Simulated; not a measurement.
# Convergence test for a (001) slab of SiNi (cut from a parent of space group no. 62; 8 atoms in the cell)

```xyz
8
Lattice="3.3213 0.0000 0.0000 0.0000 5.1415 0.0000 0.0000 0.0000 16.6527" Properties=species:S:1:pos:R:3 pbc="T T T"
Si     2.4424     4.2132     8.8324
Si     0.8483     0.8889     7.8926
Si     0.7755     3.4108     5.9211
Si     2.4664     1.6341    10.7078
Ni     0.9062     2.6195     9.3349
Ni     2.4815     2.5563     7.2582
Ni     2.4642     5.1729     6.5742
Ni     0.9007     0.0705    10.0899
```

Computed with PBE, PAW files (plane waves).

The starting cell comes from a database of computed structures (which also holds hypothetical and non-ambient phases and stackings), without a prior relaxation at this level. The slab is cut from that crystal, and its faces are unrelaxed. Its atoms were displaced at random. Spin polarisation is off. In the base run, forces exceed 1 eV/Å.

Held fixed: kpoints.mp_grid.grid = 10 7 1; hamiltonian.xc = pbe; hamiltonian.pseudopotentials = {kind: paw} (the program's default PAW files); scf.occupations.method = cold; scf.occupations.width = 0.272 eV.

ΔF is the free energy per atom less that of the last row (28.0).

```json
[
 {"vacuum between outermost atoms (Å)": "3.0", "ΔF (meV/atom)": "-78.8", "largest force (eV/Å)": "1.119", "plane waves": "2597", "iterations": "12"},
 {"vacuum between outermost atoms (Å)": "4.0", "ΔF (meV/atom)": "-11.7", "largest force (eV/Å)": "1.131", "plane waves": "2939", "iterations": "13"},
 {"vacuum between outermost atoms (Å)": "5.0", "ΔF (meV/atom)": "-0.19", "largest force (eV/Å)": "1.132", "plane waves": "3279", "iterations": "12"},
 {"vacuum between outermost atoms (Å)": "6.0", "ΔF (meV/atom)": "0.75", "largest force (eV/Å)": "1.127", "plane waves": "3595", "iterations": "12"},
 {"vacuum between outermost atoms (Å)": "8.0", "ΔF (meV/atom)": "0.19", "largest force (eV/Å)": "1.123", "plane waves": "4249", "iterations": "13"},
 {"vacuum between outermost atoms (Å)": "10.0", "ΔF (meV/atom)": "0.02", "largest force (eV/Å)": "1.123", "plane waves": "4959", "iterations": "13"},
 {"vacuum between outermost atoms (Å)": "11.9", "ΔF (meV/atom)": "0.00", "largest force (eV/Å)": "1.122", "plane waves": "5601", "iterations": "14"},
 {"vacuum between outermost atoms (Å)": "12.0", "ΔF (meV/atom)": "0.00", "largest force (eV/Å)": "1.123", "plane waves": "5619", "iterations": "13"},
 {"vacuum between outermost atoms (Å)": "15.0", "ΔF (meV/atom)": "0.00", "largest force (eV/Å)": "1.122", "plane waves": "6609", "iterations": "13"},
 {"vacuum between outermost atoms (Å)": "18.0", "ΔF (meV/atom)": "0.00", "largest force (eV/Å)": "1.122", "plane waves": "7611", "iterations": "12"},
 {"vacuum between outermost atoms (Å)": "22.0", "ΔF (meV/atom)": "0.00", "largest force (eV/Å)": "1.122", "plane waves": "8967", "iterations": "13"},
 {"vacuum between outermost atoms (Å)": "28.0", "ΔF (meV/atom)": "0.00", "largest force (eV/Å)": "1.122", "plane waves": "10959", "iterations": "14"}
]
```

Energy within 10 meV/atom of the last row: from vacuum between outermost atoms (Å) = 5.0 on; the one before it is off by 12 meV/atom.

Keys are those of the program.
